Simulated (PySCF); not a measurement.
Gas-phase reaction: 2 SiF4.NH3 = 2 SiN + F2 + 6 HF

Energies from PySCF (xtb for GFN2), thermal terms from the rigid-rotor harmonic-oscillator model, ideal gas at 1 bar. † marks an energy on the PBE0/def2-TZVP geometry and frequencies; other levels use their own. Open shells (unrestricted): SiN (multiplicity 2); the rest are closed-shell singlets. GFN2 has no spin-polarisation term. Adducts (SiF4.NH3) have no counterpoise correction, and HF, PBE, BLYP, B3LYP and PBE0 lack dispersion. SiF4.NH3: computed as isolated molecules; such fragments, hydroxides, amides, oligomers or adducts are transient or little studied in the gas. The harmonic model lacks anharmonicity and excited electronic states, which grow with temperature; levels with a mode under 35 cm⁻¹ are left out. Internal rotation in SiF4.NH3 is treated as a harmonic vibration of one conformer, which makes the entropy rough.

ΔH° and ΔS° at 298 K: BLYP/def2-TZVP† 2478 kJ, 997 J/K; GFN2-xTB 2445 kJ, 948 J/K; PBE/def2-TZVP† 2573 kJ, 997 J/K; PBE0/def2-QZVP† 2687 kJ, 997 J/K; PBE0/def2-SVP† 2726 kJ, 997 J/K.

With the heat capacities included, give log10 K (1 bar) at 500, 1000, 1200, 1400, 1600 K from BLYP/def2-TZVP†, GFN2-xTB, PBE/def2-TZVP†, PBE0/def2-QZVP†, PBE0/def2-SVP†.


```
T (K)  BLYP/def2-TZVP†  GFN2-xTB  PBE/def2-TZVP†  PBE0/def2-QZVP†  PBE0/def2-SVP†
-----  ---------------  --------  --------------  ---------------  --------------
500             -206.7    -205.9          -216.6           -228.5          -232.6
1000             -77.4     -78.5           -82.4            -88.3           -90.4
1200             -56.0     -57.5           -60.2            -65.1           -66.8
1400             -40.9     -42.6           -44.4            -48.6           -50.1
1600             -29.5     -31.4           -32.6            -36.3           -37.6
```
